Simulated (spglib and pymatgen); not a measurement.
Space group P4/mmm (No. 123); a = b = 3.9646 Å, c = 9.4189 Å, α = β = γ = 90.00°

```tsv
atom	site	symmetry	x	y	z
Eu	1a	4/mmm	0.0000	0.0000	0.0000
Bi	2h	4mm	0.5000	0.5000	0.2723
Br	1b	4/mmm	0.0000	0.0000	0.5000
O	4i	2mm.	0.0000	0.5000	0.1553
```

List all atoms of the conventional cell.

8 atoms, in fractional coordinates:

```json
[
 {"atom": "Eu", "x": "0.0000", "y": "0.0000", "z": "0.0000"},
 {"atom": "Bi", "x": "0.5000", "y": "0.5000", "z": "0.2723"},
 {"atom": "Bi", "x": "0.5000", "y": "0.5000", "z": "0.7277"},
 {"atom": "Br", "x": "0.0000", "y": "0.0000", "z": "0.5000"},
 {"atom": "O", "x": "0.0000", "y": "0.5000", "z": "0.1553"},
 {"atom": "O", "x": "0.0000", "y": "0.5000", "z": "0.8447"},
 {"atom": "O", "x": "0.5000", "y": "0.0000", "z": "0.1553"},
 {"atom": "O", "x": "0.5000", "y": "0.0000", "z": "0.8447"}
]
```

Structure: Materials Project mp-669431, relaxed with DFT. By spglib and pymatgen, symprec 0.01 Å.
